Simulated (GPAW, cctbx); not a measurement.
## AlN with Sc on a Al site: what bonding does to one electron reflection, worked out

AlN with Sc on a Al site, F-43m (no. 216), a = 8.9546 Å, b = 8.9546 Å, c = 8.9546 Å, α = 90.00°, β = 90.00°, γ = 90.00°.

```
atom  mult.       x       y       z
 Sc1      4       0       0       0
 Al1     24     1/4     3/4  0.9989
 Al2      4     1/2       0       0
  N1     16  0.1313  0.8687  0.8687
  N2     16  0.1253  0.1253  0.6252
```

The cell is our own: AlN with Sc on a Al site, neutral, in a cell of 16 atoms, repeated periodically, so this is a dense ordered array of defects; cell and atoms are relaxed.

A DFT run (GPAW, PBE, 550 eV, 4×4×4 k-points, Fermi–Dirac width 0.1 eV) gives the static X-ray structure factor of 040 as 162.296 e for the conventional cell; superposed free atoms give 171.393 e. **Problem.** Find the Fourier component V of the crystal potential and the two-beam extinction distance at 200 kV in both cases.

### 1. Geometry

The cell volume is Ω = 718.02 Å³ and d(040) = 2.2387 Å, so g = 1/d = 0.4467 Å⁻¹.

### 2. The nuclei

Electrons feel nuclei as well as electrons, so the nuclear charges are summed with the same phases.

Phase sums Σ exp(2πi h·x), turned so that the total is real and positive: Sc +4.000, Al +27.997, N -31.800. Then F_Z = 21 × (+4.000) + 13 × (+27.997) + 7 × (-31.800) = 225.36 e. The electron term has the same sign for this reflection.

### 3. Mott–Bethe

Poisson's equation, term by term, gives V = (e/4πε₀)(F_Z − F)/(πΩg²), with e/4πε₀ = 14.3996 V Å.

The prefactor is 14.3996 × 2.2387²/(π × 718.02) = 0.03199 V per electron. Free atoms: (225.36 − 171.393) × 0.03199 = 1.727 V. Crystal: (225.36 − 162.296) × 0.03199 = 2.018 V. F changes by -5.31 % and V by +16.9 %: the same 9.10 e is measured against F_Z − F = 54.0 e in place of F = 171.4 e.

### 4. Extinction distance

In the two-beam case ξ = 1/(λU) with U = 2γm₀eV/h², that is ξ = 150.41 V Å²/(γλV).

At 200 kV, λ = 0.02508 Å and γ = 1.3914. Free atoms: ξ = 2496 Å. Crystal: ξ = 2136 Å. The thickness fringes go as sin²(πt/ξ), so the two patterns slip by a quarter of a period when t|1/ξ₁ − 1/ξ₀| = 1/4, at t ≈ 370 nm. Thermal motion, absorption and many-beam coupling, left out here, change a real pattern.

### 5. Answer

V(040) is 2.02 V against 1.73 V, and ξ is 2136 against 2496 Å. Limits: static atoms, two beams.

Wall times of the underlying runs (ScAl7N8), on shared hosts:

| program | run | level | atoms | k-mesh | cutoff | hardware | wall time |
| --- | --- | --- | --- | --- | --- | --- | --- |
| GPAW | relaxation | PBE | 16 | 3×3×3 | 900 eV | 4 MPI ranks of Arm Neoverse V1 | 4.4 min |
| GPAW | SCF and density | PBE | 16 | 4×4×4 | 550 eV | 4 MPI ranks of Arm Neoverse V1 | 36 s |
| cctbx | structure factors | – | – | – | – | 1 thread of Arm Neoverse V1 | 0.55 s |

Each time is that of one step. Some steps read the files of earlier runs, which need not all be listed here.

[Outputs are excerpts: Python notices, other lines and further rows are left out; steps that failed or that the build refused (PBEsol, TPSS) are not shown.]

[Logs are printed without paths, hosts, clocks, repeated set-up lines and the standing remarks that a program may print on its own settings, such as how far it seeks lower states.]
